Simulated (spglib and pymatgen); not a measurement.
Film: RbMnSe2, I-4m2 (No. 119), a = b = 4.0436 Å, c = 14.1341 Å, α = β = γ = 90.00°.

Substrate: Ge, Fd-3m, origin choice 1 (No. 227), a = b = c = 5.6749 Å, α = β = γ = 90.00°; face (110).

Problem. How well do low-index faces of RbMnSe2 match Ge (110)? Give a small common cell within about 3 % in length and 1 % in angle.

Solution. Several could match; the one computed here: lattice matching after Zur and McGill, cells up to 250 Å², about 3 % in length and 1 % in angle, strain as put on the film; geometry alone, chemistry at the interface ignored.

```csv
film face,film meshes,substrate meshes,area (Å²),side 1 (Å),side 2 (Å),angle (°),strain 1 (%),strain 2 (%)
(001),7,5,113.9,4.01,28.37,90.0,-0.8,+0.2
(100),2,5,113.9,4.01,28.37,90.0,-0.8,+0.4
(110),4,7,159.4,5.67,28.09,90.0,-0.8,-0.6
(101),6,8,182.2,4.01,45.40,90.0,-0.8,+2.9
```

Ge: Coordinates from mp-32 of the Materials Project (computed, not measured).

Structure: Materials Project mp-29744, relaxed with DFT. Worked out with spglib and pymatgen to 0.01 Å.
